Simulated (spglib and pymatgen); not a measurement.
ZnPdF6 in R-3

Space group R-3, hexagonal axes (No. 148); a = b = 4.9370 Å, c = 13.6669 Å, α = β = 90.00°, γ = 120.00°

| atom | site | symmetry | x | y | z |
|---|---|---|---|---|---|
| Zn | 3b | -3. | 0.0000 | 0.0000 | 0.5000 |
| Pd | 3a | -3. | 0.0000 | 0.0000 | 0.0000 |
| F | 18f | 1 | 0.3566 | 0.0104 | 0.2513 |

Q: What layers does a cut along (001) meet, and what is the surface unit cell?

A: Surface mesh 4.937 Å × 4.937 Å, angle 120.0°, area 21.11 Å². The stacking repeats (up to a lateral shift) every 4.556 Å. Layers (atoms within 0.1 Å grouped), per mesh:

| layer | height (Å) | atoms | formal charge | gap to next (Å) |
|---|---|---|---|---|
| 1 | 0.00 | F3 | -3 | 1.12 |
| 2 | 1.12 | Pd | +4 | 1.12 |
| 3 | 2.24 | F3 | -3 | 1.16 |
| 4 | 3.40 | Zn | +2 | 1.16 |

With formal charges Zn +2, Pd +4, F -1: every repeat unit of whole layers carries a dipole, Tasker type III (polar); the ideal cut needs charge compensation.

Structure: Materials Project mp-13983, relaxed with DFT. Analysis: spglib and pymatgen, 0.01 Å.
